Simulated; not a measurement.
## Rh(111) / 3 layers Os(0001) / Rh(111): resistance against film thickness

Wanted: interface resistance and thickness dependence for Rh(111) / 3 layers Os(0001) / Rh(111).

Calculated with an electronic-structure code; plane-wave DFT, PBEsol, PAW files; ballistic transport by layer matching (Landauer), zero bias.

Report form: the programs' logs are mostly left out.

## (1) The structure

The cell holds 11 atoms: 8 Rh and 3 Os. Its edges and angles: a = 2.689 Å, b = 2.689 Å, c = 24.264 Å, α = 90.0°, β = 90.0°, γ = 120.0°. It derives from Rh and Os. Regions: lead, 8 atoms (8 Rh); films, 3 atoms (3 Os). The structure is stacked along c, and the current runs across the ab planes.

## (2) With 3 layers

The film is laid into the lead at the lead's in-plane lattice, and the cell closes on the lead's own image. The mesh across the current, 32×32, is finer than the density's, because channels open and close sharply across the zone. Energies from -1 to 1 eV in steps of 0.036 eV cover the slope of the Fermi function at 300 K, so the program can form a conductance.

Input file input.yaml:

```yaml
crystal:
  lattice:
    - [2.6891977995, 0.0, 0.0]
    - [-1.3445988998, 2.3289136102, 0.0]
    - [0.0, 0.0, 24.2635042524]
  atoms:
    - { symbol: Rh, position: [0.0, 0.0, 0.0452473968] }
    - { symbol: Rh, position: [0.3333333333, 0.6666666667, 0.1357421904] }
    - { symbol: Rh, position: [0.6666666667, 0.3333333333, 0.2262369839] }
    - { symbol: Rh, position: [0.0, 0.0, 0.3167317775] }
    - { symbol: Os, position: [0.3333333333, 0.6666666667, 0.4079861162] }
    - { symbol: Os, position: [0.6666666667, 0.3333333333, 0.5] }
    - { symbol: Os, position: [0.3333333333, 0.6666666667, 0.5920138838] }
    - { symbol: Rh, position: [0.6666666667, 0.3333333333, 0.6832682225] }
    - { symbol: Rh, position: [0.0, 0.0, 0.7737630161] }
    - { symbol: Rh, position: [0.3333333333, 0.6666666667, 0.8642578096] }
    - { symbol: Rh, position: [0.6666666667, 0.3333333333, 0.9547526032] }
kpoints:
  mp_grid: { grid: [16, 16, 1] }
hamiltonian:
  xc: pbesol
scf:
  occupations: { method: fermi_dirac, width: 0.1 }
output:
  transmission: { leads: [[0, 1]], kmesh: [32, 32], e_range: [-1.0, 1.0], de: 0.036 }
  write_potential: true
  write_density: true
  volumetric_format: npy
  elf: true
```

Command:

```bash
$ dft run input.yaml --threads 4 --pin off --max-ram 8192MiB --backend cpu --events-out ev --progress --plain --runs-dir out
```

Wall time 1.9 min (4 threads of Arm Neoverse V2, shared host); peak memory 0.83 GiB; 6.9 min of CPU time.

Numbers from this step:

* free energy: -84463.0803 eV
* energy at zero smearing: -84462.8693 eV
* Fermi energy: 23.24 eV
* cell area: 6.263 Å²
* step of the lead's potential: 5.5 meV
* ballistic conductance of the lead: 2.22e15 S/m²
* estimated errors of the lead's conductance: 0, 3, 0 % (band edges, k-mesh, distance from neutral)
* lead conductance per cell: 1.795 G₀
* conductance of the junction: 1.12e15 S/m²
* junction conductance per cell: 0.9049 G₀
* estimated errors of the junction's conductance: 0.2, 1.5, 3.4, 4.4, 0 % (energy step, band edges, k-mesh, leads' steps, distance from neutral)
* area resistance that the stack adds (contact term taken off, spin by spin): 0.4431 fΩ m²

Per spin. The transmission, zone mean by energy, zero at the Fermi level:

energy (eV), transmission, zone mean and a bar from the least value:
```
   -1.000       1.02 ##############################
   -0.928       1.00 #############################
   -0.856       0.98 ############################
   -0.784       0.97 ############################
   -0.712       0.97 ############################
   -0.676       0.95 ###########################
   -0.604       0.94 ###########################
   -0.532       0.93 ##########################
   -0.460       0.90 #########################
   -0.388       0.89 ########################
   -0.316       0.91 #########################
   -0.244       0.90 #########################
   -0.172       0.89 ########################
   -0.100       0.89 ########################
   -0.028       0.92 #########################
    0.008       0.91 #########################
    0.080       0.87 #######################
    0.152       0.84 ######################
    0.224       0.85 ######################
    0.296       0.83 #####################
    0.368       0.79 ####################
    0.440       0.76 ##################
    0.512       0.71 ################
    0.584       0.61 ###########
    0.656       0.57 #########
    0.692       0.55 ########
    0.764       0.49 ######
    0.836       0.43 ###
    0.908       0.39 #
    0.980       0.36
```

Per spin. The open channels, zone mean, lead by energy, zero at the Fermi level:

energy (eV), open channels, zone mean, lead and a bar from the least value:
```
   -1.000       1.82 ##########################
   -0.928       1.77 #########################
   -0.856       1.69 #######################
   -0.784       1.71 #######################
   -0.712       1.73 ########################
   -0.676       1.74 ########################
   -0.604       1.72 ########################
   -0.532       1.69 #######################
   -0.460       1.72 ########################
   -0.388       1.66 #######################
   -0.316       1.68 #######################
   -0.244       1.68 #######################
   -0.172       1.73 ########################
   -0.100       1.74 ########################
   -0.028       1.79 #########################
    0.008       1.79 #########################
    0.080       1.80 ##########################
    0.152       1.83 ##########################
    0.224       1.92 ############################
    0.296       1.97 #############################
    0.368       2.00 ##############################
    0.440       1.97 #############################
    0.512       1.82 ##########################
    0.584       1.62 ######################
    0.656       1.44 ##################
    0.692       1.27 ##############
    0.764       1.09 ##########
    0.836       0.96 #######
    0.908       0.79 ###
    0.980       0.65
```

Transmission over k1 and k2. At 0.0080 eV from the Fermi level.

Values, 12 rows by 16 columns, each cell a mean:
```
1.58 1.32 0.90 0.26 0.20 0.22 0.62 1.10 1.74 1.16 0.49 0.12 0.50 0.38 0.22 0.94
0.56 0.97 0.89 1.01 1.13 1.22 1.04 1.10 0.91 1.04 0.28 0.11 0.63 0.59 0.45 0.19
0.05 0.39 1.10 1.05 1.27 0.83 0.75 1.21 1.21 1.05 0.45 0.12 0.40 0.63 0.71 0.41
0.07 0.27 1.47 0.75 1.59 1.71 1.43 1.61 1.79 1.02 1.13 0.76 0.18 0.13 0.05 0.12
0.72 0.62 1.20 0.70 1.17 1.53 1.54 1.49 1.57 1.42 0.95 1.03 0.87 0.53 0.84 0.93
1.81 1.26 0.94 1.05 1.72 1.66 1.52 1.40 1.45 1.49 1.62 1.66 1.25 0.93 1.05 1.77
1.61 1.14 1.04 1.04 1.15 1.39 1.50 1.47 1.42 1.45 1.53 1.57 1.17 1.09 0.97 1.11
0.50 0.48 0.37 0.29 0.98 0.93 0.94 1.57 1.61 1.50 1.61 1.53 0.76 1.11 0.83 0.28
0.11 0.25 0.29 0.20 0.13 0.80 1.05 1.28 1.80 1.33 1.27 1.73 1.30 1.13 0.78 0.16
0.13 0.66 0.59 0.74 0.27 0.14 0.55 1.11 1.00 0.97 0.84 0.98 1.13 1.05 0.83 0.26
0.67 0.12 0.43 0.74 0.33 0.05 0.90 1.10 1.04 0.97 0.85 0.85 0.73 0.88 1.02 1.12
1.85 0.91 0.24 0.24 0.17 0.09 0.94 1.66 1.90 1.11 0.26 0.10 0.12 0.22 1.01 1.70
```
Columns: k1 (b1) from -0.5 to 0.469; rows upwards: k2 (b2) from -0.5 to 0.469.

Open channels over k1 and k2. At 0.0080 eV from the Fermi level.

Values, 12 rows by 16 columns, each cell a mean:
```
2.25 2.19 2.12 1.13 1.00 1.00 1.69 2.12 2.56 1.88 0.69 0.88 1.00 1.00 0.69 1.44
1.62 2.13 2.88 2.31 2.06 2.75 2.00 2.63 2.75 2.19 1.12 0.94 1.56 1.62 1.31 0.94
1.00 1.12 2.31 2.00 2.00 2.25 2.12 2.00 2.00 2.31 1.19 1.00 1.00 1.31 1.38 1.00
1.00 1.00 2.81 2.31 2.00 2.00 2.00 2.00 2.00 2.00 2.69 1.88 1.00 1.00 0.69 0.88
1.69 1.50 2.25 2.25 2.00 2.00 2.00 2.00 2.00 2.00 2.06 2.31 1.75 1.56 1.62 1.44
2.56 2.37 2.81 2.00 2.00 2.00 2.00 2.38 2.56 2.00 2.00 2.00 2.12 2.50 2.38 2.56
2.25 1.88 2.50 2.38 2.00 2.00 2.00 2.00 2.38 2.00 2.00 2.00 2.00 2.19 2.56 2.12
1.25 0.62 1.37 1.12 1.87 2.69 2.06 2.00 2.00 2.00 2.00 2.00 2.00 2.69 1.81 1.19
1.00 0.87 1.19 1.00 1.00 1.87 2.12 2.00 2.00 2.00 2.00 2.00 2.00 2.25 1.81 1.00
1.00 1.00 1.81 1.25 1.00 1.00 1.50 2.50 2.12 2.12 2.50 2.31 2.12 2.31 2.12 1.12
1.31 0.56 1.50 1.31 1.19 0.56 1.69 2.25 2.69 2.25 1.75 1.94 1.56 2.38 2.62 2.19
2.56 1.25 1.19 1.00 1.00 0.88 1.50 2.38 2.69 2.00 1.19 1.00 1.00 1.12 2.00 2.50
```
Columns: k1 (b1) from -0.5 to 0.469; rows upwards: k2 (b2) from -0.5 to 0.469.

Electrostatic potential energy in the ca plane at fractional y = 0.333, with atoms of Rh and Os within 0.2 Å of it. With pseudopotentials it is smooth inside the atoms' cores, unlike the true potential.

Ten even steps from '0' (-48 eV) to '9' (25 eV), each cell a mean:
```
98899998999842379998899988899853468998899852
99999999999600048999999999999631147999999720
99999999999500038999999999998520137999999610
99999999999610048999999999999631248999999720
88899988899853589988899987899864579987789964
76789975689998899976789875689988899975679998
65689865689999999965689865589999999875579999
76789976789987899976789876689987789976689988
```
Columns run along c (16.0 Å, from fractional 0.03 to 0.69 of the cell; values clipped at the 3rd and 97th percentile), rows up along a (2.7 Å). Atoms in or near the plane, at fractional coordinates: Rh at (0.23, 0.67), Os at (0.50, 0.67), Rh at (0.68, 0.67).

ELF in the ca plane at fractional y = 0.333, with atoms of Rh and Os within 0.2 Å of it. It is the smooth field of the valence electrons, not physical close to the nuclei.

Ten even steps from '0' (0.19) to '9' (0.77), each cell a mean:
```
01100000001157620101001111122257632211112146
11000001110389951111000122222376761222221279
11000001110499951111000123221383661222221289
10000000010389841110000122222377851221221269
01100011101135410001101112122136522212211135
23211023310011100023211124312212212124311111
34311024310011110034312125411222222125410111
23211013200011100023211123212212212113311101
```
Columns run along c (16.0 Å, from fractional 0.03 to 0.69 of the cell), rows up along a (2.7 Å). Atoms in or near the plane, at fractional coordinates: Rh at (0.23, 0.67), Os at (0.50, 0.67), Rh at (0.68, 0.67).

Valence density in the ca plane at fractional y = 0.333, with atoms of Rh and Os within 0.2 Å of it. It is the smooth field of the valence electrons, not physical close to the nuclei.

Values in units of 1e0 e/Å³, 5 rows by 16 columns, each cell a mean:
```
0.5 0.3 0.4 0.4 3.5 3.0 0.4 0.4 0.3 0.5 0.8 4.3 1.0 0.5 0.4 3.4
0.3 0.2 0.3 0.3 7.2 6.1 0.3 0.3 0.2 0.4 1.2 7.2 1.7 0.4 0.4 7.0
0.5 0.3 0.5 0.4 3.3 2.9 0.4 0.4 0.3 0.6 0.7 4.1 1.0 0.6 0.4 3.3
1.3 0.5 1.2 0.6 0.5 0.5 0.7 1.1 0.6 1.4 0.4 0.7 0.4 1.3 0.7 0.5
1.4 0.5 1.2 0.6 0.5 0.5 0.8 1.2 0.6 1.3 0.4 0.7 0.4 1.2 0.7 0.5
```
Columns run along c (16.0 Å, from fractional 0.03 to 0.69 of the cell), rows up along a (2.7 Å). Atoms in or near the plane, at fractional coordinates: Rh at (0.23, 0.67), Os at (0.50, 0.67), Rh at (0.68, 0.67).

The lead's potential steps by 5.5 meV from period to period, small in itself. The program estimates the junction's conductance to 3.4 % from the k-mesh, 0 % from the leads' distance from neutral and 4.4 % from their steps.

By hand: 1/G − 1/G_lead = 1/1.119 − 1/2.221 = 0.443 fΩ m² with G in 10¹⁵ S/m².

## (3) With 5 layers, film layers 5

The stack now holds 5 film layers; the k-mesh follows the cell, and the energies span -0.27 to 0.27 eV.

System of this step: Rh(111) / 5 layers Os(0001) / Rh(111). The cell holds 13 atoms: 8 Rh and 5 Os. Its edges and angles: a = 2.689 Å, b = 2.689 Å, c = 28.729 Å, α = 90.0°, β = 90.0°, γ = 120.0°. It derives from Rh and Os. Regions: lead, 8 atoms (8 Rh); films, 5 atoms (5 Os). The structure is stacked along c, and the current runs across the ab planes.

Input file input.yaml:

```yaml
crystal:
  lattice:
    - [2.6891977995, 0.0, 0.0]
    - [-1.3445988998, 2.3289136102, 0.0]
    - [0.0, 0.0, 28.728662774]
  atoms:
    - { symbol: Rh, position: [0.0, 0.0, 0.0382148105] }
    - { symbol: Rh, position: [0.3333333333, 0.6666666667, 0.1146444316] }
    - { symbol: Rh, position: [0.6666666667, 0.3333333333, 0.1910740526] }
    - { symbol: Rh, position: [0.0, 0.0, 0.2675036736] }
    - { symbol: Os, position: [0.3333333333, 0.6666666667, 0.3445747873] }
    - { symbol: Os, position: [0.6666666667, 0.3333333333, 0.4222873937] }
    - { symbol: Os, position: [0.3333333333, 0.6666666667, 0.5] }
    - { symbol: Os, position: [0.6666666667, 0.3333333333, 0.5777126063] }
    - { symbol: Os, position: [0.3333333333, 0.6666666667, 0.6554252127] }
    - { symbol: Rh, position: [0.6666666667, 0.3333333333, 0.7324963264] }
    - { symbol: Rh, position: [0.0, 0.0, 0.8089259474] }
    - { symbol: Rh, position: [0.3333333333, 0.6666666667, 0.8853555684] }
    - { symbol: Rh, position: [0.6666666667, 0.3333333333, 0.9617851895] }
kpoints:
  mp_grid: { grid: [16, 16, 1] }
hamiltonian:
  xc: pbesol
scf:
  occupations: { method: fermi_dirac, width: 0.1 }
output:
  transmission:
    leads: [[0, 1]]
    kmesh: [32, 32]
    e_range: [-0.27, 0.27]
    de: 0.036
  write_potential: true
  write_density: true
  volumetric_format: npy
```

Run time: 76 s. Hardware: 4 threads; peak memory 1 GiB.

Numbers from this step:

```yaml
free_energy: -106965.1067 eV
energy_at_zero_smearing: -106964.8750 eV
fermi_energy: 23.65 eV
step_of_the_lead_s_potential: 5.8 meV
lead_conductance_per_cell: 1.796 G₀
conductance_of_the_junction: 9.40e14 S/m²
junction_conductance_per_cell: 0.7596 G₀
estimated_errors_of_the_junction_s_conductance: 0.3, 0.6, 3.6, 4, 0 % (energy step, band edges, k-mesh, leads' steps, distance from neutral)
area_resistance_that_the_stack_adds_contact_term_taken_off_spin_by_spin: 0.614 fΩ m²
```

Per spin. Transmission, zone mean against energy, zero at the Fermi level:

```
energy (eV)  transmission, zone mean
     -0.270                    0.766
     -0.234                    0.754
     -0.198                    0.746
     -0.162                    0.752
     -0.126                    0.751
     -0.090                    0.727
     -0.054                    0.736
     -0.018                    0.755
      0.018                    0.767
      0.054                    0.775
      0.090                    0.770
      0.126                    0.777
      0.162                    0.811
      0.198                    0.819
      0.234                    0.796
      0.270                    0.773
```

The conductance of the junction is 9.4e14 S/m², 16 % under the 1.1e15 S/m² of the last finished run.

## (4) With 6 layers, film layers 6

The stack now holds 6 film layers; the k-mesh follows the cell, and the energies span -0.27 to 0.27 eV.

System of this step: Rh(111) / 6 layers Os(0001) / Rh(111). The cell holds 14 atoms: 8 Rh and 6 Os. Cell: a = 2.689 Å, b = 2.689 Å, c = 31.000 Å, α = 92.5°, β = 87.5°, γ = 120.0°. It derives from Rh and Os. Regions: lead, 8 atoms (8 Rh); films, 6 atoms (6 Os). The structure is stacked along c, and the current runs across the ab planes.

Input file input.yaml:

```yaml
crystal:
  lattice:
    - [2.6891977995, 0.0, 0.0]
    - [-1.3445988998, 2.3289136102, 0.0]
    - [1.3445988998, -0.7763045367, 30.9612420348]
  atoms:
    - { symbol: Rh, position: [0.9881802717, 0.0118197283, 0.0354591848] }
    - { symbol: Rh, position: [0.2978741485, 0.7021258515, 0.1063775545] }
    - { symbol: Rh, position: [0.6075680253, 0.3924319747, 0.1772959242] }
    - { symbol: Rh, position: [0.917261902, 0.082738098, 0.2482142939] }
    - { symbol: Os, position: [0.226757367, 0.773242633, 0.319727899] }
    - { symbol: Os, position: [0.5360544202, 0.4639455798, 0.3918367394] }
    - { symbol: Os, position: [0.1786848067, 0.8213151933, 0.4639455798] }
    - { symbol: Os, position: [0.4879818599, 0.5120181401, 0.5360544202] }
    - { symbol: Os, position: [0.1306122465, 0.8693877535, 0.6081632606] }
    - { symbol: Os, position: [0.4399092997, 0.5600907003, 0.680272101] }
    - { symbol: Rh, position: [0.7494047646, 0.2505952354, 0.7517857061] }
    - { symbol: Rh, position: [0.0590986414, 0.9409013586, 0.8227040758] }
    - { symbol: Rh, position: [0.3687925182, 0.6312074818, 0.8936224455] }
    - { symbol: Rh, position: [0.6784863949, 0.3215136051, 0.9645408152] }
kpoints:
  mp_grid: { grid: [16, 16, 1] }
hamiltonian:
  xc: pbesol
scf:
  occupations: { method: fermi_dirac, width: 0.1 }
output:
  transmission:
    leads: [[0, 1]]
    kmesh: [32, 32]
    e_range: [-0.27, 0.27]
    de: 0.036
  write_potential: true
  write_density: true
  volumetric_format: npy
```

Run time: 2.7 min. Hardware: 4 threads; peak memory 1.7 GiB.

Numbers from this step:

- free energy: -118216.0843 eV
- energy at zero smearing: -118215.8405 eV
- Fermi energy: 23.80 eV
- step of the lead's potential: 4.7 meV
- estimated errors of the lead's conductance: 0, 3, 0.1 % (band edges, k-mesh, distance from neutral)
- lead conductance per cell: 1.795 G₀
- conductance of the junction: 9.18e14 S/m²
- junction conductance per cell: 0.7417 G₀
- estimated errors of the junction's conductance: 0.2, 0.3, 4.8, 4.9, 0.2 % (energy step, band edges, k-mesh, leads' steps, distance from neutral)
- area resistance that the stack adds (contact term taken off, spin by spin): 0.6394 fΩ m²

Per spin. Transmission, zone mean against energy, zero at the Fermi level:

```
energy (eV)  transmission, zone mean
     -0.270                    0.841
     -0.234                    0.840
     -0.198                    0.849
     -0.162                    0.831
     -0.126                    0.809
     -0.090                    0.767
     -0.054                    0.759
     -0.018                    0.746
      0.018                    0.740
      0.054                    0.727
      0.090                    0.696
      0.126                    0.684
      0.162                    0.681
      0.198                    0.682
      0.234                    0.674
      0.270                    0.670
```

The conductance of the junction is 9.2e14 S/m², 2.3 % under the 9.4e14 S/m² of the last finished run, within the error estimates, leads' steps apart, of 3.6 and 4.8 %.

## (5) With 8 layers, film layers 8

The stack now holds 8 film layers; the k-mesh follows the cell, and the energies span -0.27 to 0.27 eV.

System of this step: Rh(111) / 8 layers Os(0001) / Rh(111). The cell holds 16 atoms: 8 Rh and 8 Os. Its edges and angles: a = 2.689 Å, b = 2.689 Å, c = 35.460 Å, α = 92.2°, β = 87.8°, γ = 120.0°. It derives from Rh and Os. Regions: lead, 8 atoms (8 Rh); films, 8 atoms (8 Os). The structure is stacked along c, and the current runs across the ab planes.

Input file input.yaml:

```yaml
crystal:
  lattice:
    - [2.6891977995, 0.0, 0.0]
    - [-1.3445988998, 2.3289136102, 0.0]
    - [1.3445988998, -0.7763045367, 35.4264005564]
  atoms:
    - { symbol: Rh, position: [0.9896700353, 0.0103299647, 0.0309898942] }
    - { symbol: Rh, position: [0.3023434392, 0.6976565608, 0.0929696825] }
    - { symbol: Rh, position: [0.615016843, 0.384983157, 0.1549494709] }
    - { symbol: Rh, position: [0.9276902469, 0.0723097531, 0.2169292593] }
    - { symbol: Os, position: [0.2401902469, 0.7598097531, 0.2794292593] }
    - { symbol: Os, position: [0.552516843, 0.447483157, 0.3424494709] }
    - { symbol: Os, position: [0.1981767725, 0.8018232275, 0.4054696825] }
    - { symbol: Os, position: [0.5105033686, 0.4894966314, 0.4684898942] }
    - { symbol: Os, position: [0.1561632981, 0.8438367019, 0.5315101058] }
    - { symbol: Os, position: [0.4684898942, 0.5315101058, 0.5945303175] }
    - { symbol: Os, position: [0.1141498236, 0.8858501764, 0.6575505291] }
    - { symbol: Os, position: [0.4264764198, 0.5735235802, 0.7205707407] }
    - { symbol: Rh, position: [0.7389764198, 0.2610235802, 0.7830707407] }
    - { symbol: Rh, position: [0.0516498236, 0.9483501764, 0.8450505291] }
    - { symbol: Rh, position: [0.3643232275, 0.6356767725, 0.9070303175] }
    - { symbol: Rh, position: [0.6769966314, 0.3230033686, 0.9690101058] }
kpoints:
  mp_grid: { grid: [16, 16, 1] }
hamiltonian:
  xc: pbesol
scf:
  occupations: { method: fermi_dirac, width: 0.1 }
output:
  transmission:
    leads: [[0, 1]]
    kmesh: [32, 32]
    e_range: [-0.27, 0.27]
    de: 0.036
  write_potential: true
  write_density: true
  volumetric_format: npy
```

Run time: 3.1 min. Hardware: 4 threads; peak memory 2.1 GiB.

Numbers from this step:

| Property | Result |
| --- | --- |
| free energy | -140718.1347 eV |
| energy at zero smearing | -140717.8696 eV |
| Fermi energy | 24.06 eV |
| step of the lead's potential | 3.8 meV |
| lead conductance per cell | 1.794 G₀ |
| conductance of the junction | 9.37e14 S/m² |
| junction conductance per cell | 0.7575 G₀ |
| estimated errors of the junction's conductance | 0.5, 0.7, 4.7, 3.9, 0.4 % (energy step, band edges, k-mesh, leads' steps, distance from neutral) |
| area resistance that the stack adds (contact term taken off, spin by spin) | 0.6166 fΩ m² |

Per spin. The transmission, zone mean by energy, zero at the Fermi level:

```
energy (eV)  transmission, zone mean
     -0.270                    0.666
     -0.234                    0.652
     -0.198                    0.647
     -0.162                    0.654
     -0.126                    0.658
     -0.090                    0.664
     -0.054                    0.688
     -0.018                    0.758
      0.018                    0.795
      0.054                    0.779
      0.090                    0.755
      0.126                    0.734
      0.162                    0.693
      0.198                    0.652
      0.234                    0.603
      0.270                    0.574
```

The conductance of the junction is 9.4e14 S/m², 2.1 % over the 9.2e14 S/m² of the last finished run, within the error estimates, leads' steps apart, of 4.8 and 4.7 %.

(Part 1 of 2 ends here.)

[Logs are printed without paths, hosts, clocks, repeated set-up lines and the standing remarks that a program may print on its own settings, such as how far it seeks lower states.]

[Hosts, paths, dates, database ids (printed as entryN), source tags and the programs' standing remarks are cut or masked in the printed files.]
